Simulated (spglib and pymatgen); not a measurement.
Tb3Fe2Si7 in Amm2

Space group Amm2 (No. 38); a = 4.095 Å, b = 4.040 Å, c = 24.569 Å, α = β = γ = 90.00°

```csv
atom,site,symmetry,x,y,z
Tb,2b,mm2,0.5000,0.5000,0.4026
Tb,2b,mm2,0.5000,0.5000,0.0334
Tb,2a,mm2,0.0000,0.0000,0.2181
Fe,2a,mm2,0.0000,0.0000,0.3448
Fe,2a,mm2,0.0000,0.0000,0.0901
Si,2a,mm2,0.0000,0.0000,0.6286
Si,2a,mm2,0.0000,0.0000,0.4375
Si,2b,mm2,0.5000,0.5000,0.6281
Si,2a,mm2,0.0000,0.0000,0.9974
Si,2a,mm2,0.0000,0.0000,0.8067
Si,2b,mm2,0.5000,0.5000,0.2089
Si,2b,mm2,0.5000,0.5000,0.8069
```

**Question.** List all atoms of the conventional cell.

**Answer.** 24 atoms, in fractional coordinates:

| atom | x | y | z |
|---|---|---|---|
| Tb | 0.5000 | 0.0000 | 0.9026 |
| Tb | 0.5000 | 0.5000 | 0.4026 |
| Tb | 0.5000 | 0.0000 | 0.5334 |
| Tb | 0.5000 | 0.5000 | 0.0334 |
| Tb | 0.0000 | 0.0000 | 0.2181 |
| Tb | 0.0000 | 0.5000 | 0.7181 |
| Fe | 0.0000 | 0.0000 | 0.3448 |
| Fe | 0.0000 | 0.5000 | 0.8448 |
| Fe | 0.0000 | 0.0000 | 0.0901 |
| Fe | 0.0000 | 0.5000 | 0.5901 |
| Si | 0.0000 | 0.0000 | 0.6286 |
| Si | 0.0000 | 0.5000 | 0.1286 |
| Si | 0.0000 | 0.0000 | 0.4375 |
| Si | 0.0000 | 0.5000 | 0.9375 |
| Si | 0.5000 | 0.0000 | 0.1281 |
| Si | 0.5000 | 0.5000 | 0.6281 |
| Si | 0.0000 | 0.0000 | 0.9974 |
| Si | 0.0000 | 0.5000 | 0.4974 |
| Si | 0.0000 | 0.0000 | 0.8067 |
| Si | 0.0000 | 0.5000 | 0.3067 |
| Si | 0.5000 | 0.0000 | 0.7089 |
| Si | 0.5000 | 0.5000 | 0.2089 |
| Si | 0.5000 | 0.0000 | 0.3069 |
| Si | 0.5000 | 0.5000 | 0.8069 |

The structure is the DFT-relaxed one (GGA, GGA+U or r2SCAN) of Materials Project entry mp-1208504. By spglib and pymatgen, symprec 0.01 Å.
